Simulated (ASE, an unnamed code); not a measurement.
**Random rock-salt alloy of LiF and LiH (64 atoms): a single point**

Wanted: forces, charges and levels of random rock-salt alloy of LiF and LiH (64 atoms).

Program: the unnamed code. Level of theory: Kohn-Sham DFT, PBEsol, PAW (set soft_2), plane waves. Results are calculated unless marked as measured.

### 1. Set-up

The cell holds 64 atoms: 32 Li, 28 H and 4 F. Its edges and angles: a = 8.152 Å, b = 8.152 Å, c = 8.152 Å, α = 90.0°, β = 90.0°, γ = 90.0°. It derives from LiF (rock-salt) and LiH, repeated 2×2×2. Rock-salt LiF, 2 x 2 x 2 conventional cells, 28 of 32 F sites given to H at random (x = 0.875), lattice by Vegard's rule (a = 4.076 Å); not relaxed, displaced by a Gaussian of 0.02 Å.

Limits known from the start: The host structure and its lattice constant were typed by rule, without a check against the phase diagram. Only the Γ point is sampled, in a cell whose shortest periodic width is 8 Å.

### 2. Plane-wave single point

One self-consistent run at the given positions yields energy and forces.

Contents of input.yaml:

```yaml
crystal:
  lattice:
    - [8.152, 0.0, 0.0]
    - [0.0, 8.152, 0.0]
    - [0.0, 0.0, 8.152]
  atoms:
    - { symbol: Li, position: [0.99941, 0.00189, 0.99933] }
    - { symbol: H, position: [0.24761, 0.99982, 0.99748] }
    - { symbol: Li, position: [0.00057, 0.24557, 0.24974] }
    - { symbol: F, position: [0.2468, 0.24986, 0.24851] }
    - { symbol: Li, position: [0.2507, 0.0014, 0.24705] }
    - { symbol: H, position: [0.99766, 0.99888, 0.25477] }
    - { symbol: Li, position: [0.25313, 0.24827, 0.99545] }
    - { symbol: H, position: [0.99767, 0.25236, 0.00042] }
    - { symbol: Li, position: [0.00312, 0.99959, 0.50193] }
    - { symbol: H, position: [0.25157, 0.99957, 0.50112] }
    - { symbol: Li, position: [0.99407, 0.2487, 0.74471] }
    - { symbol: H, position: [0.2501, 0.24931, 0.75112] }
    - { symbol: Li, position: [0.24452, 0.9975, 0.75001] }
    - { symbol: H, position: [0.00151, 0.99873, 0.74485] }
    - { symbol: Li, position: [0.25115, 0.24926, 0.5044] }
    - { symbol: F, position: [0.00105, 0.25093, 0.50174] }
    - { symbol: Li, position: [0.00287, 0.50433, 0.99792] }
    - { symbol: H, position: [0.24856, 0.49979, 0.99638] }
    - { symbol: Li, position: [0.99969, 0.75392, 0.24975] }
    - { symbol: H, position: [0.25224, 0.75272, 0.25221] }
    - { symbol: Li, position: [0.24956, 0.49994, 0.25352] }
    - { symbol: H, position: [0.99384, 0.5008, 0.2507] }
    - { symbol: Li, position: [0.24723, 0.74868, 0.00162] }
    - { symbol: H, position: [0.99983, 0.7487, 0.99732] }
    - { symbol: Li, position: [0.99873, 0.49845, 0.49663] }
    - { symbol: H, position: [0.2494, 0.49641, 0.50178] }
    - { symbol: Li, position: [0.00125, 0.74775, 0.75175] }
    - { symbol: H, position: [0.24995, 0.7477, 0.75303] }
    - { symbol: Li, position: [0.24636, 0.50349, 0.74743] }
    - { symbol: H, position: [0.00167, 0.49912, 0.75271] }
    - { symbol: Li, position: [0.25035, 0.74909, 0.49654] }
    - { symbol: H, position: [0.99905, 0.74837, 0.50105] }
    - { symbol: Li, position: [0.50345, 0.00577, 0.99985] }
    - { symbol: H, position: [0.74683, 0.99799, 0.99726] }
    - { symbol: Li, position: [0.50014, 0.24776, 0.24933] }
    - { symbol: H, position: [0.74749, 0.24912, 0.25081] }
    - { symbol: Li, position: [0.75447, 0.00134, 0.24768] }
    - { symbol: H, position: [0.50054, 0.99901, 0.24748] }
    - { symbol: Li, position: [0.75439, 0.24838, 0.00191] }
    - { symbol: F, position: [0.49728, 0.25087, 0.99785] }
    - { symbol: Li, position: [0.49949, 0.99992, 0.50082] }
    - { symbol: H, position: [0.74984, 0.00138, 0.49876] }
    - { symbol: Li, position: [0.5005, 0.25011, 0.74796] }
    - { symbol: H, position: [0.74365, 0.25141, 0.74915] }
    - { symbol: Li, position: [0.74746, 0.00302, 0.7546] }
    - { symbol: H, position: [0.50149, 0.99488, 0.74855] }
    - { symbol: Li, position: [0.74352, 0.24524, 0.49985] }
    - { symbol: H, position: [0.49506, 0.25161, 0.49997] }
    - { symbol: Li, position: [0.50026, 0.49927, 0.00174] }
    - { symbol: H, position: [0.75374, 0.49784, 0.99747] }
    - { symbol: Li, position: [0.50063, 0.75218, 0.24649] }
    - { symbol: H, position: [0.747, 0.74783, 0.25265] }
    - { symbol: Li, position: [0.74869, 0.49995, 0.2502] }
    - { symbol: H, position: [0.49957, 0.49635, 0.2498] }
    - { symbol: Li, position: [0.75022, 0.75116, 0.99881] }
    - { symbol: H, position: [0.50219, 0.74979, 0.99873] }
    - { symbol: Li, position: [0.49948, 0.5046, 0.49926] }
    - { symbol: H, position: [0.74945, 0.50135, 0.49472] }
    - { symbol: Li, position: [0.50029, 0.74983, 0.74819] }
    - { symbol: F, position: [0.7504, 0.74917, 0.74905] }
    - { symbol: Li, position: [0.74949, 0.50095, 0.75065] }
    - { symbol: H, position: [0.50148, 0.49843, 0.74865] }
    - { symbol: Li, position: [0.74674, 0.75371, 0.50105] }
    - { symbol: H, position: [0.50025, 0.74914, 0.50082] }
kpoints:
  mp_grid: { grid: [1, 1, 1] }
hamiltonian:
  xc: pbesol
scf:
  occupations: { method: fermi_dirac, width: 0.05 }
output:
  forces: true
  stress: true
  populations: intrinsic
  dos:
    method: { smearing: { sigma: 0.15 } }
    de: 0.1
    projected: { site_lists: { F: [F], H: [H], Li: [Li] } }
  eigenvalues: true
  write_density: true
  write_potential: true
  volumetric_format: npy
```

Run with:

```bash
$ dft run input.yaml --threads 8 --pin off --max-ram 15872MiB --backend cpu --events-out ev --progress --plain --runs-dir out
```

Numbers of over 12 decimals in the logs are rounded to 6 here.

Output:

```text
Engine: dft, aarch64-unknown-linux-gnu
Pseudopotentials: kind: paw
Pseudopotential: Li, paw, valence charge 3, recommended cutoff 420 eV (normal), Li.paw
Pseudopotential: H, paw, valence charge 1, recommended cutoff 420 eV (normal), H.paw
Pseudopotential: F, paw, valence charge 7, recommended cutoff 420 eV (normal), F.paw
[... 3 lines on functional and potentials left out ...]
Crystal: 64 atoms, lattice volume = 541.742 Å³
Basis set: ecut = 420 eV, 10635 PW (Γ), exchange–correlation on 120×120×120 points (8 copies of the dense FFT grid, shifted against one another)
Bands: 140, of which v1, the nominal top of the filled ones, is band 76 counted from 1 (75 counted from 0)
Symmetry: 1 space group operations
Space group: P1 (ITA 1), of the structure as read, at distance tolerance 8.2e-5 Å
k-points: 1
[... 8 lines on functional and potentials left out ...]
Initial density: superposition of atomic densities (neutral atoms: chi_scale 0, normalization atom), corrected by the library's trained network
Initial wavefunctions: pseudopotential atomic-orbital guess
Functional: x = pbesol(κ = 0.804, μ = 0.123457), c = pbesol(β = 0.046)
SCF iter   1: F=—  HF=-10169.467713 eV  |F-HF|=—  |Δ(HF+E_count)|=         —  Δρ=7.39e-3  dr2=2.00e-1  ethr=1.77e-3  ⟨swp⟩=5.0  Hψ=575  notcnv=0  defer=45
preconditioner: auto → Resta (q_TF=auto, 2.207 Å⁻¹)  ε∞=2.5  [insulator: Δε(μ)=3.230 eV  Ē_g=11.532 eV  σ=0.050 eV  W_gap=1.00  n_scr=92 (ndim 8)  ℏωp=14.3 eV  f_vac=0.000  D(μ)=0.00/eV (n_scr^D=0)  ε∞_Penn≈2.5]
SCF iter   2: F=—  HF=-10169.400451 eV  |F-HF|=—  |Δ(HF+E_count)|=   6.73e-2  Δρ=2.36e-3  dr2=2.26e-2  ethr=1.31e-4  ⟨swp⟩=2.0  Hψ=208  notcnv=0  defer=52
SCF iter   3: F=—  HF=-10169.393049 eV  |F-HF|=—  |Δ(HF+E_count)|=   7.40e-3  Δρ=6.44e-4  dr2=1.80e-3  ethr=1.49e-5  ⟨swp⟩=2.0  Hψ=117  notcnv=0  defer=52
SCF iter   4: F=—  HF=-10169.392749 eV  |F-HF|=—  |Δ(HF+E_count)|=   3.00e-4  Δρ=9.50e-5  dr2=5.45e-5  ethr=1.18e-6  ⟨swp⟩=2.0  Hψ=116  notcnv=0  defer=52
SCF iter   5: F=—  HF=-10169.393276 eV  |F-HF|=—  |Δ(HF+E_count)|=   5.27e-4  Δρ=2.56e-5  dr2=2.45e-6  ethr=3.59e-8  ⟨swp⟩=2.0  Hψ=156  notcnv=0  defer=52
SCF iter   6: F=—  HF=-10169.393276 eV  |F-HF|=—  |Δ(HF+E_count)|=   7.45e-8  Δρ=8.59e-6  dr2=2.78e-7  ethr=1.61e-9  ⟨swp⟩=2.0  Hψ=118  notcnv=0  defer=52
SCF iter   7: F=-10169.393276 eV  HF=-10169.393276 eV  |F-HF|=1.71e-9  |Δ(HF+E_count)|=   3.14e-8  Δρ=1.29e-6  dr2=7.56e-9  ethr=6.58e-11  ⟨swp⟩=23.0  Hψ=1311  notcnv=0
SCF 1 converged in 7 iterations: F = -10169.393276 eV  dr2 = 7.56e-9
  greatest PAW one-centre occupation: 1.000 electrons in one spin orbital (limit 2), on the Li atom at site 6 (counted from 0), in its partial waves of l = 0
SCF converged after 7 iterations
Free energy (F): -10169.393276 eV
Harris-Foulkes:  -10169.393276 eV  (|F-HF|=1.71e-9)
Internal energy: -10169.393276 eV  (E = F + TS)
E sigma→0 (E₀):  -10169.393276 eV
Fermi energy:    2.717663 eV
--- Per-component energies (eV) ---
  E_band       = -3073.951616
  E_kinetic    = 1909.626416
  E_local      = -7402.018683  (includes V_loc(G=0)·N_el)
  E_nonlocal   = -726.849982
  E_hartree    = 2490.770173
  E_xc         = -911.800192
  E_vxc        = -1182.261341  (∫ρ·V_xc dr)
  E_paw        = -1414.684692  (= ΣΔE_a)
  E_vpaw       = -653.967886  (= ΣTr[D̂ρ^β])
  E_aug_tail   = -0.020396  (compensation charges beyond the density's cutoff)
  E_ewald      = -4114.585689
  E_core_change = 0.169771  (= ΣΔE_core)
  E_smearing   = -0.000000  (= −TS)
  E_closure    = -0.000000  (closes the sum)
  Σ components = -10169.393276   (vs F -10169.393276, Δ=0.00e0)
--- Forces (eV/Å), atoms counted from 1 ---
  atom   1  Li     0.04929468    -0.01112271    -0.04803133
  atom   2  H     -0.00811815     0.01165808     0.05973679
  atom   3  Li     0.07437315     0.15790319     0.08173749
  atom   4  F      0.05918592    -0.05442836     0.01247196
  atom   5  Li     0.02292122     0.05047476     0.05272882
  atom   6  H      0.03164919     0.01854719    -0.12935197
  atom   7  Li    -0.05450889     0.08825996     0.09074391
  atom   8  H     -0.02049995    -0.13748975    -0.03697040
  atom   9  Li    -0.07769054     0.02313763     0.00185507
  atom  10  H     -0.04011511    -0.00031854    -0.03322133
  atom  11  Li     0.12139204     0.07772402     0.01556610
  atom  12  H     -0.01299814    -0.03879940    -0.04392958
  atom  13  Li     0.11731868     0.03756293    -0.00021240
  atom  14  H     -0.06403617     0.02492454     0.12291085
[...]
atom  63  Li     0.06479975    -0.07383886     0.01803260
  atom  64  H     -0.04349974     0.02442184    -0.03890034
  max |Σ_I F_I| component: 2.82e-5 eV/Å
--- Stress (GPa, compression-positive) ---
       -0.996449       0.004349       0.050659
        0.004349      -1.362683       0.002835
        0.050659       0.002835      -1.014853
  P = ⅓ Tr σ = -1.1247 GPa (-11.247 kbar)
--- Band table (eV) ---
  k-point 0: bands = ["-42.9386", "-42.8693", "-42.8577", "-42.8423", [... 124 levels ...], "12.1264", "12.2948", "12.5208", "12.5336", "12.5571", "12.6123", "12.7066", "12.7813", "12.8654", "13.2215", "13.4918", "13.5136"]
--- intrinsic populations: 64 sites ---
  site symbol       q [e]
     0     Li      2.4173
     1      H      1.5744
     2     Li      2.3425
[...]
63      H      1.5771
  spilling = 0.000000 (of n_electrons = 152.000000)
```

Wall time 3.6 s (8 threads of Arm Neoverse N1, shared host); peak memory 0.62 GiB; 20 s of CPU time.

Reading the cycles: dr2 is the Hartree energy of the density residual (eV), the measure of convergence; HF is the Harris–Foulkes estimate of the energy, which meets the free energy F at convergence.

Numbers from this run:

```yaml
free_energy: -10169.3933 eV
free_energy_per_atom: -158.8968 eV/atom
scf_cycles: 7
pressure: -1.125 GPa
r_m_s_force_component: 0.06571 eV/Å
longest_force: 0.1938 eV/Å
fermi_energy: 2.718 eV
spacing_of_highest_filled_and_lowest_empty_level: 3.245 eV
```

Length of the force by element:

| element | coordination | atoms | mean length of the force (eV/Å) | spread | least | most |
| --- | --- | --- | --- | --- | --- | --- |
| F | all | 4 | 0.0936 | 0.0297 | 0.0536 | 0.134 |
| H | all | 28 | 0.0973 | 0.0349 | 0.0212 | 0.147 |
| Li | all | 32 | 0.115 | 0.0457 | 0.0238 | 0.194 |

Intrinsic-atomic-orbital charges by element:

| element | coordination | atoms | mean charge (e) | spread | least | most |
| --- | --- | --- | --- | --- | --- | --- |
| F | all | 4 | -0.828 | 0.0037 | -0.833 | -0.822 |
| H | all | 28 | -0.580 | 0.0063 | -0.597 | -0.573 |
| Li | all | 32 | 0.611 | 0.0233 | 0.582 | 0.657 |

Charge against the make-up of the first shell:

| F neighbours of Li | atoms | mean charge (e) |
| --- | --- | --- |
| 0 | 12 | 0.585 |
| 1 | 16 | 0.619 |
| 2 | 4 | 0.656 |

Density of states as counts of states in windows of 1 eV (from the Fermi level), total and the larger projections:

| from (eV) | to (eV) | total | H s | Li s | F p |
| --- | --- | --- | --- | --- | --- |
| -14 | -8 | 0.0 | 0.0 | 0.0 | 0.0 |
| -8 | -7 | 8.7 | 0.6 | 0.9 | 7.0 |
| -7 | -6 | 17.2 | 1.3 | 2.2 | 13.5 |
| -6 | -5 | 7.3 | 3.3 | 2.9 | 1.0 |
| -5 | -4 | 23.1 | 17.2 | 4.2 | 1.1 |
| -4 | -3 | 7.8 | 6.0 | 1.0 | 0.5 |
| -3 | -2 | 7.1 | 6.2 | 0.7 | 0.0 |
| -2 | -1 | 8.9 | 8.5 | 0.2 | 0.0 |
| -1 | 1 | 0.0 | 0.0 | 0.0 | 0.0 |
| 1 | 2 | 6.0 | 0.1 | 0.3 | 0.0 |
| 2 | 3 | 3.1 | 0.0 | 2.1 | 0.0 |
| 3 | 4 | 21.8 | 0.3 | 5.5 | 0.1 |
| 4 | 5 | 11.0 | 0.8 | 4.2 | 0.1 |

Between -26 and -14 eV lie 8 more states.

The stored curve holds about 88 of the 152 electrons; the rest, give or take the few that broadening carries across the Fermi level, lie in deeper levels below its range.

The levels nearest the highest filled one (over half full), pooled over k-points and spins:

```csv
level less the highest filled one (eV),occupation
-0.666,2
-0.271,2
-0.248,2
-0.232,2
-0.171,2
0,2
3.25,0
3.27,0
3.28,0
4.56,0
4.63,0
4.78,0
```

Electrostatic potential energy in the ac plane at fractional y = 0.245, with atoms of Li and F and H within 0.2 Å of it. With pseudopotentials it is smooth inside the atoms' cores, unlike the true potential.

Ten even steps from '_' (-40 eV) to '@' (4 eV), each cell a mean:
```
==%%@@@@**::::++%%@@::____**@@%%++::==##@@@@**
@@@@@@@@%%****%%@@@@##++**@@@@@@%%**##@@@@@@@@
@@@@@@@@@@@@@@@@@@@@@@@@@@@@@@@@@@@@@@@@@@@@@@
%%@@@@@@@@@@@@@@@@@@%%##%%@@@@@@@@@@@@@@@@@@%%
--**@@@@@@****@@@@@@**--==##@@@@%%++%%@@@@##==
..==%%@@@@....%%@@%%==..::**@@@@==__**@@@@**::
--**@@@@@@##**@@@@@@**--==##@@@@%%++%%@@@@##--
##%%@@@@@@@@@@@@@@@@%%####@@@@@@@@@@@@@@@@@@##
@@@@@@@@@@@@@@@@@@@@@@@@@@@@@@@@@@@@@@@@@@@@@@
==##@@@@%%****%%@@@@@@@@@@@@@@@@##**##@@@@@@**
__::%%@@**::::++@@@@%%--**@@@@##--::==%%@@**__
__..%%@@**::..++@@@@##..==@@@@##--..--%%@@**__
::++@@@@##++++##@@@@@@##%%@@@@%%++==**%%@@%%--
%%@@@@@@@@%%%%@@@@@@@@@@@@@@@@@@%%%%@@@@@@@@@@
%%@@@@@@@@@@@@@@@@@@@@@@@@@@@@@@@@@@@@@@@@@@@@
++##@@@@##--==%%@@@@##++**%%@@@@@@%%@@@@@@%%**
..==%%@@--____==@@%%==..::**@@@@**..**@@@@##--
..==%%@@--____==@@%%==..::**@@@@**::**@@@@##--
++##@@@@%%--==%%@@@@##++**%%@@@@@@@@@@@@@@%%**
@@@@@@@@@@@@@@@@@@@@@@@@@@@@@@@@@@@@@@@@@@@@@@
@@@@@@@@@@%%%%@@@@@@@@%%@@@@@@@@%%%%%%@@@@@@@@
##@@@@@@##++++##@@@@++::--%%@@%%**==++%%@@@@%%
__##@@@@**::..++%%%%..____++@@%%--__::##@@@@--
```
Columns run along a (8.2 Å; values clipped at the 3rd and 97th percentile), rows up along c (8.2 Å). Atoms in or near the plane, at fractional coordinates: Li at (0.00, 0.25), F at (0.25, 0.25), Li at (0.25, 0.00), H at (0.00, 0.00), Li at (0.99, 0.74), H at (0.25, 0.75), Li at (0.25, 0.50), F at (0.00, 0.50), Li at (0.50, 0.25), H at (0.75, 0.25), Li at (0.75, 0.00), F at (0.50, 0.00), Li at (0.50, 0.75), H at (0.74, 0.75) and more.

(Part 1 of 2 ends here.)

[Logs are printed without paths, hosts, clocks, repeated set-up lines and the standing remarks that a program may print on its own settings, such as how far it seeks lower states.]

[Hosts, paths, dates, database ids (printed as entryN), source tags and the programs' standing remarks are cut or masked in the printed files.]
